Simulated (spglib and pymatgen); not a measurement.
**GdCuSb2 structure problem**

GdCuSb2: tetragonal, a = 4.3035 Å, b = 4.3035 Å, c = 9.9984 Å, α = 90.00°, β = 90.00°, γ = 90.00°.

Problem. Give the spacings of the planes (-1 -1 2) and (-1 1 1) and the angle between them.

Solution. d(-1 -1 2) = 2.599 Å, d(-1 1 1) = 2.911 Å, angle between normals 81.3°; both lie in the zone [-3 -1 -2].

Problem. Compute d for (102) and (-1 3 -2) and their interplanar angle.

Solution. d(102) = 3.262 Å, d(-1 3 -2) = 1.313 Å, angle between normals 113.7°; both lie in the zone [-2 0 1].

Problem. Give the spacings of the planes (2 -2 3) and (2 -1 1) and the angle between them.

Solution. d(2 -2 3) = 1.384 Å, d(2 -1 1) = 1.890 Å, angle between normals 22.2°; both lie in the zone [142].

The structure is the DFT-relaxed one (GGA, GGA+U or r2SCAN) of Materials Project entry mp-20502. Analysis: spglib and pymatgen, 0.01 Å.
